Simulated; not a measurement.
Checking a run of the unnamed code on Cs2MoS2O2 (Pbcn, 28 atoms in the cell). The aim is a self-consistent single point with DFT, LDA (PW92), plane waves, default PAW files made with PBE.

Input:

Input for the unnamed code:
```yaml
crystal:
  lattice:
    - [9.39809900, 0.00000000, 0.00000000]
    - [0.00000000, 7.83628900, 0.00000000]
    - [0.00000000, 0.00000000, 11.04075500]
  atoms:
    - { symbol: Cs, position: [0.88578000, 0.21004000, 0.91220000] }
    - { symbol: Cs, position: [0.11422000, 0.78996000, 0.08780000] }
    - { symbol: Cs, position: [0.61422000, 0.28996000, 0.41220000] }
    - { symbol: Cs, position: [0.38578000, 0.71004000, 0.58780000] }
    - { symbol: Cs, position: [0.38578000, 0.28996000, 0.08780000] }
    - { symbol: Cs, position: [0.61422000, 0.71004000, 0.91220000] }
    - { symbol: Cs, position: [0.11422000, 0.21004000, 0.58780000] }
    - { symbol: Cs, position: [0.88578000, 0.78996000, 0.41220000] }
    - { symbol: Mo, position: [0.50000000, 0.19480000, 0.75000000] }
    - { symbol: Mo, position: [0.50000000, 0.80520000, 0.25000000] }
    - { symbol: Mo, position: [0.00000000, 0.30520000, 0.25000000] }
    - { symbol: Mo, position: [0.00000000, 0.69480000, 0.75000000] }
    - { symbol: S, position: [0.66766000, 0.03204000, 0.67468000] }
    - { symbol: S, position: [0.33234000, 0.96796000, 0.32532000] }
    - { symbol: S, position: [0.83234000, 0.46796000, 0.17468000] }
    - { symbol: S, position: [0.16766000, 0.53204000, 0.82532000] }
    - { symbol: S, position: [0.16766000, 0.46796000, 0.32532000] }
    - { symbol: S, position: [0.83234000, 0.53204000, 0.67468000] }
    - { symbol: S, position: [0.33234000, 0.03204000, 0.82532000] }
    - { symbol: S, position: [0.66766000, 0.96796000, 0.17468000] }
    - { symbol: O, position: [0.57205000, 0.31986000, 0.86595000] }
    - { symbol: O, position: [0.42795000, 0.68014000, 0.13405000] }
    - { symbol: O, position: [0.92795000, 0.18014000, 0.36595000] }
    - { symbol: O, position: [0.07205000, 0.81986000, 0.63405000] }
    - { symbol: O, position: [0.07205000, 0.18014000, 0.13405000] }
    - { symbol: O, position: [0.92795000, 0.81986000, 0.86595000] }
    - { symbol: O, position: [0.42795000, 0.31986000, 0.63405000] }
    - { symbol: O, position: [0.57205000, 0.68014000, 0.36595000] }
basis:
  ecutwfc: 105.0
kpoints:
  mp_grid: { grid: [2, 3, 2] }
hamiltonian:
  xc: lda
  pseudopotentials: { kind: paw }
scf:
  occupations: { method: fixed }
output:
  forces: true
  eigenvalues: true
  stress: true
```

Log, with long lists cut:

```
WARN basis.ecutwfc = 105 eV is below the records' recommended cutoff, and the density's cutoff is lower with it unless basis.ecutrho_ratio is high enough to …
   [... lines left out ...]
Symmetry: 8 space group operations
Space group: Pbcn (ITA 60), of the structure as read, at distance tolerance 9.3e-5 Å
k-points: 8 of 12
PAW frozen core: Cs, regenerated for the run's functional, and the local potential with it
PAW frozen core: Mo, regenerated for the run's functional, and the local potential with it
PAW frozen core: S, regenerated for the run's functional, and the local potential with it
PAW frozen core: O, regenerated for the run's functional, and the local potential with it
Initial density: superposition of atomic densities (neutral atoms: chi_scale 0, normalization atom), corrected by the library's trained network
Initial wavefunctions: pseudopotential atomic-orbital guess
Eigensolver: davidson
Functional: x = slater, c = lda
SCF iter   1: F=—  HF=-74346.878540 eV  |F-HF|=—  |Δ(HF+E_count)|=         —  Δρ=2.60e-1  dr2=4.62e2  ethr=1.77e-3  ⟨swp⟩=5.6  Hψ=3642  notcnv=0  defer=185
all-band conjugate gradients solve this SCF's bands
preconditioner: auto → Resta (q_TF=auto, 2.201 Å⁻¹)
SCF iter   2: F=—  HF=-74169.350983 eV  |F-HF|=—  |Δ(HF+E_count)|=    1.78e2  Δρ=1.14e-1  dr2=5.69e1  ethr=1.77e-3  ⟨swp⟩=4.0  Hψ=2703  notcnv=0  defer=201
   [... lines left out ...]
SCF iter   8: F=—  HF=-74132.801963 eV  |F-HF|=—  |Δ(HF+E_count)|=   3.56e-7  Δρ=1.42e-5  dr2=3.89e-6  ethr=3.88e-8  ⟨swp⟩=2.0  Hψ=1692  notcnv=0  defer=204
SCF iter   9: F=—  HF=-74132.801964 eV  |F-HF|=—  |Δ(HF+E_count)|=   5.46e-7  Δρ=2.50e-6  dr2=1.00e-7  ethr=1.74e-9  ⟨swp⟩=2.0  Hψ=1230  notcnv=0  defer=204
SCF iter  10: F=-74132.801964 eV  HF=-74132.801964 eV  |F-HF|=1.51e-9  |Δ(HF+E_count)|=   3.30e-8  Δρ=5.97e-7  dr2=5.23e-9  ethr=4.46e-11  ⟨swp⟩=16.4  Hψ=6222  notcnv=0
SCF 1 converged in 10 iterations: F = -74132.801964 eV  dr2 = 5.23e-9
Free energy (F): -74132.801964 eV
Internal energy: -74132.801964 eV  (E = F + TS)
E sigma→0 (E₀):  -74132.801964 eV
Fermi energy:    4.210726 eV
--- Forces (eV/Å), atoms counted from 1 ---
  atom   1  Cs    -0.06855970    -0.03984659    -0.00185637
  atom   2  Cs     0.06855970     0.03984659     0.00185637
  atom   3  Cs     0.06855970     0.03984659    -0.00185637
  atom   4  Cs    -0.06855970    -0.03984659     0.00185637
  atom   5  Cs    -0.06855970     0.03984659     0.00185637
   [... 19 lines left out ...]
  atom  25  O     -4.18830062     6.09504326     7.96596273
  atom  26  O      4.18830062    -6.09504326    -7.96596273
  atom  27  O      4.18830062    -6.09504326     7.96596273
  atom  28  O     -4.18830062     6.09504326    -7.96596273
--- Stress (GPa, compression-positive) ---
       -5.964036       0.000000       0.000000
        0.000000      -8.640266      -0.000000
        0.000000      -0.000000     -18.804281
  P = ⅓ Tr σ = -11.1362 GPa (-111.362 kbar)
  The stress holds the Pulay correction. Without it, at fixed plane waves, as pw.x and ABINIT print it: P = -216.4117 GPa
```

Is this run sound? If not, what is wrong?

The run is not sound. The fault is a basis or grid far too coarse for these potentials. The error of an incomplete plane-wave basis or grid does not cancel at such settings. To fix it, restore the cutoff that the potentials need and check convergence. The run converged in 10 iterations without an error; against the sound input the free energy goes up by 25.0 eV/atom, the pressure goes from -1.38 to -11.14 GPa, the largest force goes from 0.481 to 13.66 eV/Å and the gap on the mesh goes from 2.209 to 2.446 eV. At a fixed set of plane waves, without the program's Pulay estimate, the pressure is -216.41 GPa against -1.54 GPa.

The sound input it was made from differs as follows (other fixes are possible):
```diff
-  ecutwfc: 105.0
+  ecutwfc: 420.0
```

With that input, the run converged in 9 iterations: free energy E − TS (on the zero of these files) -74831.9041 eV; top of the valence band (on the code's own zero) 3.61 eV; gap on the k-point mesh 2.21 eV; pressure -1.38 GPa; largest force (vector length) 0.481 eV/Å (DFT, LDA (PW92), plane waves, default PAW files made with PBE).

On the sound input: the starting cell comes from a database of computed structures (which also holds hypothetical and non-ambient phases and stackings), without a prior relaxation at this level. Its lattice was rescaled by a random factor within 2.5 % of one. The unnamed code's pressure includes its estimate of the finite-basis (Pulay) stress.
